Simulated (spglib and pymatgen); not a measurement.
Space group R-3m, hexagonal axes (No. 166); a = b = 3.288 Å, c = 26.594 Å, α = β = 90.00°, γ = 120.00°

```tsv
atom	site	symmetry	x	y	z
Ta	6c	3m	0.0000	0.0000	0.3778
C	3a	-3m	0.0000	0.0000	0.0000
S	6c	3m	0.0000	0.0000	0.2286
```

### Question
Expand the sites to the full conventional cell.

### Answer
15 atoms, in fractional coordinates:

| atom | x | y | z |
|---|---|---|---|
| Ta | 0.0000 | 0.0000 | 0.3778 |
| Ta | 0.0000 | 0.0000 | 0.6222 |
| Ta | 0.3333 | 0.6667 | 0.0445 |
| Ta | 0.3333 | 0.6667 | 0.2889 |
| Ta | 0.6667 | 0.3333 | 0.7111 |
| Ta | 0.6667 | 0.3333 | 0.9555 |
| C | 0.0000 | 0.0000 | 0.0000 |
| C | 0.3333 | 0.6667 | 0.6667 |
| C | 0.6667 | 0.3333 | 0.3333 |
| S | 0.0000 | 0.0000 | 0.2286 |
| S | 0.0000 | 0.0000 | 0.7714 |
| S | 0.3333 | 0.6667 | 0.4381 |
| S | 0.3333 | 0.6667 | 0.8953 |
| S | 0.6667 | 0.3333 | 0.1047 |
| S | 0.6667 | 0.3333 | 0.5619 |

Coordinates from mp-7814 of the Materials Project (computed, not measured). Analysis: spglib and pymatgen, 0.01 Å.
